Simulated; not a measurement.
# Quick settings and what they miss: Ba3WO6 (P1, 10 atoms in the cell)

Self-consistent single point.

```
Ba3WO6
1.0
    0.00000     4.54373     4.54373
    4.54373     0.00000     4.54373
    4.54373     4.54373     0.00000
Ba W O
3 1 6
Direct
  0.76585   0.75992   0.72307
  0.25178   0.23848   0.26708
  0.49649   0.50872   0.49339
  0.00646   0.97767   0.01280
  0.76846   0.22376   0.78485
  0.22355   0.79584   0.20494
  0.77717   0.20743   0.21064
  0.20471   0.78881   0.78340
  0.80227   0.77398   0.22602
  0.20325   0.22540   0.79380
```

Method: PBEsol, default PAW files made with PBE (plane waves).

Base settings: basis.ecutwfc = 420 eV; kpoints.mp_grid.grid = 4 4 4; hamiltonian.xc = pbesol; hamiltonian.pseudopotentials = {kind: paw} (the program's default PAW files); scf.occupations.method = fixed.

Tight run (finer mesh or higher cutoff; not a proven limit): basis.ecutwfc: 420 eV → 590 eV; kpoints.mp_grid.grid: 4 4 4 → 6 6 6; scf.convergence.dr2_threshold: default (1e-07 eV) → 1e-09 eV. It gave top of the valence band (on the code's own zero) 7.90 eV; gap on the k-point mesh 2.24 eV; pressure -7.43 GPa; largest force (vector length) 3.428 eV/Å.

Quick runs, as changes from the base:
- A: the base itself
- B: basis.ecutwfc: 420 eV → 250 eV; kpoints.mp_grid.grid: 4 4 4 → 6 6 6; scf.occupations.method: fixed → methfessel_paxton; scf.occupations.width: default → 0.2 eV; scf.convergence.dr2_threshold: default (1e-07 eV) → 0.001 eV
- C: scf.occupations.method: fixed → cold; scf.occupations.width: default → 0.136 eV
- D: basis.ecutwfc: 420 eV → 335 eV; kpoints.mp_grid.grid: 4 4 4 → 2 2 2
- E: basis.ecutwfc: 420 eV → 295 eV; scf.convergence.dr2_threshold: default (1e-07 eV) → 0.001 eV
- F: basis.ecutwfc: 420 eV → 250 eV; kpoints.mp_grid.grid: 4 4 4 → 3 3 3; hamiltonian.xc: pbesol → lda [LDA (PW92)]

Dashes: energy of F, another energy zero.

Gaps are read on each run's own mesh, which may miss the band edges.

† marks runs with another functional, U, potentials or spin treatment: their distance from the tight run is not a convergence error alone.

The count of work is k-points × plane waves × bands × iterations; it is no time. 

Pressures in the table are the program's without its Pulay estimate, at a fixed set of plane waves; the tight run's value above holds the estimate.

The starting cell comes from a database of computed structures (which also holds hypothetical and non-ambient phases and stackings), without a prior relaxation at this level. Its atoms were displaced at random from the sites of space group no. 225. Spin-orbit coupling is off. In the base run, with a pressure of about -7 GPa the cell is away from its equilibrium volume at this level. In the base run, forces exceed 1 eV/Å.

```
run  energy less tight (meV/atom)  pressure less tight (GPa)  largest miss in a force vector (eV/Å)  gap on the mesh less tight (eV)  count of work / tight
---  ----------------------------  -------------------------  -------------------------------------  -------------------------------  ---------------------
A                             3.9                      -0.40                                  0.002                            0.000                   0.16
B                          1163.2                     -44.92                                  0.479                            0.037                   0.13
C                             3.9                      -0.40                                  0.002                            0.000                   0.14
D                           108.2                      -6.00                                  0.053                           -0.026                  0.025
E                           335.1                     -16.64                                  0.138                           -0.026                  0.061
F†                              –                     -50.03                                  0.404                            0.096                  0.028
```

Among the runs at the tight run's level, the energy misses run from 3.9 to 1163.2 meV/atom.

Keys are those of the program.
